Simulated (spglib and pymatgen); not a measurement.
The cell below is in an arbitrary setting: basis, origin, orientation and order of atoms are not standard.

```cif
data_Pt4Si4Sr4
_chemical_formula_sum 'Pt4 Si4 Sr4'
_space_group_name_H-M_alt 'P 1'
_space_group_IT_number 1
_cell_length_a 9.21048
_cell_length_b 6.51280
_cell_length_c 11.28050
_cell_angle_alpha 125.264
_cell_angle_beta 90.000
_cell_angle_gamma 135.000
loop_
_space_group_symop_operation_xyz
  'x, y, z'
loop_
_atom_site_label
_atom_site_type_symbol
_atom_site_fract_x
_atom_site_fract_y
_atom_site_fract_z
_atom_site_occupancy
Pt1 Pt 0.12186 0.11774 0.27230 1
Pt2 Pt 0.44518 0.61774 0.77230 1
Pt3 Pt 0.62186 0.29442 0.44898 1
Pt4 Pt 0.29854 0.14778 0.94898 1
Si1 Si 0.30440 0.47696 0.20191 1
Si2 Si 0.12186 0.97696 0.70191 1
Si3 Si 0.62186 0.29442 0.01937 1
Si4 Si 0.43932 0.42934 0.51937 1
Sr1 Sr 0.85830 0.26730 0.22886 1
Sr2 Sr 0.62186 0.29442 0.72886 1
Sr3 Sr 0.12186 0.55798 0.99242 1
Sr4 Sr 0.88542 0.05798 0.49242 1
```

### Question
Determine the space group and list the independent atoms.

### Answer
Cubic, point group 23, Pearson symbol cP12; the primitive cell holds 12 atoms. Sites, in one of the equivalent choices of origin:

Space group P2₁3 (No. 198); a = 6.5128 Å, b = 6.5128 Å, c = 6.5128 Å, α = 90.00°, β = 90.00°, γ = 90.00°

| atom | site | symmetry | x | y | z |
|---|---|---|---|---|---|
| Sr | 4a | .3. | 0.1318 | 0.1318 | 0.1318 |
| Si | 4a | .3. | 0.8413 | 0.8413 | 0.8413 |
| Pt | 4a | .3. | 0.4117 | 0.4117 | 0.4117 |

Structure: Materials Project mp-971914, relaxed with DFT. Worked out with spglib and pymatgen to 0.01 Å.
